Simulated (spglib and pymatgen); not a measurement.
## Lu₃(CuSn)₄ in C2/m

```cif
data_Cu8Lu6Sn8
_chemical_formula_sum 'Lu6 Cu8 Sn8'
_space_group_name_H-M_alt 'C2/m'
_space_group_IT_number 12
_space_group_name_Hall '-C 2y'
_cell_length_a 15.96220
_cell_length_b 4.41618
_cell_length_c 6.89342
_cell_angle_alpha 90.000
_cell_angle_beta 114.474
_cell_angle_gamma 90.000
loop_
_atom_site_label
_atom_site_type_symbol
_atom_site_symmetry_multiplicity
_atom_site_Wyckoff_symbol
_atom_site_fract_x
_atom_site_fract_y
_atom_site_fract_z
_atom_site_occupancy
Lu1 Lu 4 i 0.12916 0.00000 0.64508 1
Lu2 Lu 2 a 0.00000 0.00000 0.00000 1
Cu1 Cu 4 i 0.31259 0.00000 0.61608 1
Cu2 Cu 4 i 0.34280 0.00000 0.02362 1
Sn1 Sn 4 i 0.21665 0.00000 0.19508 1
Sn2 Sn 4 i 0.01207 0.50000 0.30778 1
```

**Question.** Decompose the zone-centre vibrations into irreducible representations and say which are IR or Raman active.

**Answer.** Point group 2/m, 11 atoms in the primitive cell, 33 modes. Γ = 10Ag + 5Bg + 6Au + 12Bu. Acoustic: Au + 2Bu. IR active: 5Au + 10Bu. Raman active: 10Ag + 5Bg. Silent: none. (Labels as in phonopy's character tables, standard setting.)

Structure: Materials Project mp-1206069, relaxed with DFT. (spglib and pymatgen; tolerance 0.01 Å.)
